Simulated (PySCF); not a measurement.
Gas-phase reaction: CH3SiH2 + SiH2Cl = SiHCl + CH3SiH3

Energies from PySCF, thermal terms from the rigid-rotor harmonic-oscillator model, ideal gas at 1 bar. † marks an energy on the PBE0/def2-TZVP geometry and frequencies; other levels use their own. MP2 freezes the core. 6-31G* has spherical d functions here. Open shells (unrestricted): CH3SiH2 (multiplicity 2), SiH2Cl (multiplicity 2); the rest are closed-shell singlets. B3LYP is the form with VWN-RPA correlation. CH3SiH2, SiH2Cl, SiHCl: computed as isolated molecules; such fragments, hydroxides, amides, oligomers or adducts are transient or little studied in the gas. MP2 isn't extrapolated to the basis-set limit; its ΔH°(298 K) is -116.9 kJ in def2-SVP and -124.6 kJ in def2-TZVPP. The harmonic model lacks anharmonicity and excited electronic states, which grow with temperature; levels with a mode under 35 cm⁻¹ are left out. Internal rotation in CH3SiH2, CH3SiH3 is treated as a harmonic vibration of one conformer, which makes the entropy rough.

```json
[
 {"level": "B3LYP/6-31G*", "ΔE electronic, kJ": "-133", "ΔH°(298 K), kJ": "-131", "ΔS°(298 K), J/K": "-23", "ΔG°(1400 K), kJ": "-96"},
 {"level": "MP2/def2-TZVPP†", "ΔE electronic, kJ": "-126", "ΔH°(298 K), kJ": "-125", "ΔS°(298 K), J/K": "-23", "ΔG°(1400 K), kJ": "-90"},
 {"level": "PBE/def2-SVP", "ΔE electronic, kJ": "-120", "ΔH°(298 K), kJ": "-118", "ΔS°(298 K), J/K": "-24", "ΔG°(1400 K), kJ": "-83"},
 {"level": "PBE0/def2-QZVP†", "ΔE electronic, kJ": "-112", "ΔH°(298 K), kJ": "-110", "ΔS°(298 K), J/K": "-23", "ΔG°(1400 K), kJ": "-75"},
 {"level": "PBE0/def2-TZVP", "ΔE electronic, kJ": "-112", "ΔH°(298 K), kJ": "-110", "ΔS°(298 K), J/K": "-23", "ΔG°(1400 K), kJ": "-75"},
 {"level": "r2SCAN/def2-TZVP†", "ΔE electronic, kJ": "-96", "ΔH°(298 K), kJ": "-94", "ΔS°(298 K), J/K": "-23", "ΔG°(1400 K), kJ": "-59"},
 {"level": "LDA/def2-TZVP†", "ΔE electronic, kJ": "-134", "ΔH°(298 K), kJ": "-132", "ΔS°(298 K), J/K": "-23", "ΔG°(1400 K), kJ": "-97"}
]
```
ΔH° is lowest at LDA/def2-TZVP† and highest at r2SCAN/def2-TZVP†. No reference value is set beside these.
